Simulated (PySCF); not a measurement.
Gas-phase reaction: 3 CH₂NH + HCN → 4 N + C₄H₁₀ (n-butane)

Method: PySCF energies (xtb for GFN2) plus ideal-gas RRHO corrections (1 bar). S°(298 K) at PBE0/def2-TZVP differs from the NASA 1993 table for C₄H₁₀ (n-butane) (-9 J/mol/K); whether the harmonic model or the table's entry is off was not settled. † marks an energy on the PBE0/def2-TZVP geometry and frequencies; other levels use their own. CCSD(T) freezes the core. 6-31G* has spherical d functions here. Open shells (unrestricted): N (multiplicity 4); the rest are closed-shell singlets. GFN2 has no spin-polarisation term. CH₂NH: computed as isolated molecules; such fragments, hydroxides, amides, oligomers or adducts are transient or little studied in the gas. CCSD(T) isn't extrapolated to the basis-set limit. The harmonic model lacks anharmonicity and excited electronic states, which grow with temperature; levels with a mode under 35 cm⁻¹ are left out. Internal rotation in C₄H₁₀ (n-butane) is treated as a harmonic vibration of one conformer, which makes the entropy rough.

```csv
level,"ΔE electronic, kJ","ΔH°(298 K), kJ","ΔS°(298 K), J/K","ΔG°(2000 K), kJ"
BLYP/def2-TZVP†,1546,1537,31,1406
CCSD(T)/def2-SVP†,1165,1156,31,1025
GFN2-xTB,2684,2686,32,2563
HF/6-31G*,315,300,30,171
r2SCAN/def2-TZVP†,1310,1300,31,1169
```
ΔH° is lowest at HF/6-31G* and highest at GFN2-xTB. No reference value is set beside these.
